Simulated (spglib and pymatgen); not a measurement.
Film: EuBr3, Cmcm (No. 63), a = 4.1180 Å, b = 13.4110 Å, c = 9.1249 Å, α = β = γ = 90.00°.

Substrate: ZnO, P6₃mc (No. 186), a = b = 3.2373 Å, c = 5.2221 Å, α = β = 90.00°, γ = 120.00°; face (100).

Q: How well do low-index faces of EuBr3 match ZnO (100)? Give a small common cell within about 3 % in length and 1 % in angle.

A: Several could match; the one computed here: lattice matching after Zur and McGill, cells up to 250 Å², about 3 % in length and 1 % in angle, strain as put on the film; geometry alone, chemistry at the interface ignored.

```
film face  film meshes  substrate meshes  area (Å²)  side 1 (Å)  side 2 (Å)  angle (°)  strain 1 (%)  strain 2 (%)
---------  -----------  ----------------  ---------  ----------  ----------  ---------  ------------  ------------
(100)             none                 –          –           –           –          –             –             –
(010)             none                 –          –           –           –          –             –             –
(001)                6                10      169.1       12.29       14.26       74.7          +0.0          +1.7
(110)             none                 –          –           –           –          –             –             –
```

ZnO: Coordinates from mp-2133 of the Materials Project (computed, not measured).

The structure is the DFT-relaxed one (GGA, GGA+U or r2SCAN) of Materials Project entry mp-1205810. (spglib and pymatgen; tolerance 0.01 Å.)
